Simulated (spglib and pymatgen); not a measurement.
# YSi2Ru3: a form to analyse

The cell below is in an arbitrary setting: basis, origin, orientation and order of atoms are not standard.

```yaml
crystal:
  lattice:
    - [8.36083, -4.82713, 0.00000]
    - [5.57389, 0.00000, 3.63555]
    - [-5.57389, 0.00000, 0.00000]
  atoms:
    - { symbol: Ru, position: [0.47680, 0.29268, 0.49578] }
    - { symbol: Ru, position: [0.97680, 0.29268, 0.49578] }
    - { symbol: Ru, position: [0.97680, 0.29268, 0.99578] }
    - { symbol: Si, position: [0.14347, 0.79268, 0.49578] }
    - { symbol: Si, position: [0.81013, 0.79268, 0.49578] }
    - { symbol: Y, position: [0.47680, 0.79268, 0.49578] }
```

Problem. Determine the space group and list the independent atoms.

Solution. Hexagonal, point group 6/mmm, Pearson symbol hP6; the primitive cell holds 6 atoms. Sites, in one of the equivalent choices of origin:

Space group P6/mmm (No. 191); a = b = 5.574 Å, c = 3.636 Å, α = β = 90.00°, γ = 120.00°

| atom | site | symmetry | x | y | z |
|---|---|---|---|---|---|
| Y | 1a | 6/mmm | 0.0000 | 0.0000 | 0.0000 |
| Si | 2c | -6m2 | 0.3333 | 0.6667 | 0.0000 |
| Ru | 3g | mmm | 0.5000 | 0.5000 | 0.5000 |

Structure: Materials Project mp-1024974, relaxed with DFT. By spglib and pymatgen, symprec 0.01 Å.
